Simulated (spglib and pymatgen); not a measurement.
Film: BaPb3, R-3m, hexagonal axes (No. 166), a = b = 7.4216 Å, c = 26.1131 Å, α = β = 90.00°, γ = 120.00°.

Substrate: GaN, P6₃mc (No. 186), a = b = 3.1889 Å, c = 5.1924 Å, α = β = 90.00°, γ = 120.00°; face (001).

Problem. Find a small coincidence cell for low-index faces of BaPb3 on GaN (001), and its misfit.

Solution. Several could match; the one computed here: lattice matching after Zur and McGill, cells up to 250 Å², about 3 % in length and 1 % in angle, strain as put on the film; geometry alone, chemistry at the interface ignored.

```csv
film face,film meshes,substrate meshes,area (Å²),side 1 (Å),side 2 (Å),angle (°),strain 1 (%),strain 2 (%)
(001),3,16,140.9,12.76,12.76,60.0,-0.8,-0.8
(100),none,–,–,–,–,–,–,–
(110),none,–,–,–,–,–,–,–
(012),3,24,211.4,9.57,22.09,90.0,-1.4,-0.8
```

GaN: Coordinates from mp-804 of the Materials Project (computed, not measured).

The structure is the DFT-relaxed one (GGA, GGA+U or r2SCAN) of Materials Project entry mp-21446. By spglib and pymatgen, symprec 0.01 Å.
